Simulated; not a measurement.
Complexes with O (SMILES), at minima found by a random search and relaxed with B3LYP-D3(BJ)/def2-TZVP or GFN2-xTB; rigid monomers, counterpoise for basis-set methods; #1 marks a second minimum.

Comparison levels: MP2/CBS(aug-cc-pV(T+d)Z, aug-cc-pV(Q+d)Z) + ΔCCSD(T)/aug-cc-pV(T+d)Z for O ··· [SiH4] #1; MP2/CBS(aug-cc-pVDZ, aug-cc-pVTZ) + ΔCCSD(T)/aug-cc-pVDZ for [CH3][GeH3] ··· O, C=[CH][GaH2] ··· O; MP2/CBS(aug-cc-pVTZ, aug-cc-pVQZ) + ΔCCSD(T)/aug-cc-pVDZ for [OH][GaH2] ··· O. Inner cores are frozen. CBS: X⁻³ on the correlation energy. It is one level among others.

Computed with the unnamed code, PySCF.

```json
[
 {"system": "[CH3][GeH3] ··· O", "r2SCAN-D4/def2-TZVPPD": "-2.17", "SVWN5/def2-TZVPPD": "-3.61", "PBE/def2-TZVPPD": "-1.21", "B3LYP/6-31G* (no counterpoise)": "-3.56", "comparison level": "-1.94"},
 {"system": "C=[CH][GaH2] ··· O", "r2SCAN-D4/def2-TZVPPD": "-15.97", "SVWN5/def2-TZVPPD": "-19.75", "PBE/def2-TZVPPD": "-12.39", "B3LYP/6-31G* (no counterpoise)": "-17.56", "comparison level": "(withheld)"},
 {"system": "O ··· [SiH4] #1", "r2SCAN-D4/def2-TZVPPD": "-1.79", "SVWN5/def2-TZVPPD": "-3.16", "PBE/def2-TZVPPD": "-0.99", "B3LYP/6-31G* (no counterpoise)": "-2.99", "comparison level": "-1.67"},
 {"system": "[OH][GaH2] ··· O", "r2SCAN-D4/def2-TZVPPD": "-5.11", "SVWN5/def2-TZVPPD": "-7.74", "PBE/def2-TZVPPD": "-4.63", "B3LYP/6-31G* (no counterpoise)": "-7.85", "comparison level": "(withheld)"}
]
```

Task: Values are the interaction energy in kcal/mol. Complete the blanks.

Result: 
- [OH][GaH2] ··· O, comparison level: -4.62
- C=[CH][GaH2] ··· O, comparison level: -14.14
